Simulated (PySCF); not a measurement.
C4H7BO, SMILES CC1=CB(O)C1.

Geometry optimised at PBE0-D3(BJ)/def2-SVP. The structure was generated by enumeration, and PubChem lists no compound with its InChIKey, so it may never have been made. One conformer was computed; it need not be the lowest.

These are ωB97X/def2-TZVP (PySCF) values and carry that method's errors.

Gas-phase values at a fixed geometry.

Computed frontier levels, gap, dipole moment and polarisability:
```json
{
  "highest_occupied_level": "-9.57 eV",
  "lowest_empty_level": "1.81 eV",
  "orbital_gap": "11.38 eV",
  "dipole_moment": "1.58 D",
  "quadrupole, principal values (traceless, Buckingham form, about the centre of nuclear charge)": "-6.14, -2.40, 8.54 D·Å",
  "mean_static_polarisability": "62.6 bohr³ (9.27 Å³)",
  "polarisability_principal_values": "45.8, 63.5, 78.4 bohr³"
}
```
